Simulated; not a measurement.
Input (HF/6-31G*):

Input for the program:
```yaml
crystal:
  periodic: [false, false, false]
  atoms:
    - {symbol: N, position_ang: [-0.00000000, -0.00000000, -1.71385712]}
    - {symbol: C, position_ang: [-0.00000000, -0.00000000, -0.59399262]}
    - {symbol: C, position_ang: [0.00000000, 0.00000000, 0.79527302]}
    - {symbol: N, position_ang: [0.00000000, 0.00000000, 1.92986490]}
    - {symbol: H, position_ang: [-0.00000000, -0.00000000, -2.71973696]}
basis:
  gaussian:
    orbitals: 6-31G*
hamiltonian:
  xc: {name: HF}
total_charge: 1
phonons: {temperatures: {t_min: 298.15, t_max: 298.15, t_step: 100}}
```

**Question.** Which harmonic wavenumbers does it give?

**Answer.** 246, 246, 604, 604, 759, 759, 925, 2549, 2726, 3845 cm⁻¹ (unscaled; negative means imaginary).
